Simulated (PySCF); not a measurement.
Gas-phase reaction: 2 H3SiSiCl3 + H + Si2H5 = 6 SiH2Cl

Computed with PySCF and rigid-rotor harmonic-oscillator thermochemistry at 1 bar. † marks an energy on the PBE0/def2-TZVP geometry and frequencies; other levels use their own. MP2 freezes the core. 6-31G* has spherical d functions here. Open shells (unrestricted): H (multiplicity 2), Si2H5 (multiplicity 2), SiH2Cl (multiplicity 2); the rest are closed-shell singlets. B3LYP is the form with VWN-RPA correlation. H3SiSiCl3, Si2H5, SiH2Cl: computed as isolated molecules; such fragments, hydroxides, amides, oligomers or adducts are transient or little studied in the gas. MP2 isn't extrapolated to the basis-set limit.

| level | ΔH°(298 K), kJ |
|---|---|
| B3LYP/6-31G* | ? |
| BLYP/def2-TZVP† | 497 |
| HF/def2-TZVP† | ? |
| M06-2X/def2-TZVP† | 570 |
| MP2/def2-SVP† | ? |
| PBE/def2-TZVP† | 571 |
| PBE0/def2-QZVP† | 574 |
| PBE0/def2-SVP† | 601 |
| PBE0/def2-TZVP | 580 |
| r2SCAN/def2-TZVP† | 564 |
| ωB97X-V/def2-TZVP† | ? |

### Question
Fill in the missing entries.

### Answer

- B3LYP/6-31G*, ΔH°(298 K), kJ: 536
- HF/def2-TZVP†, ΔH°(298 K), kJ: 405
- MP2/def2-SVP†, ΔH°(298 K), kJ: 608
- ωB97X-V/def2-TZVP†, ΔH°(298 K), kJ: 640
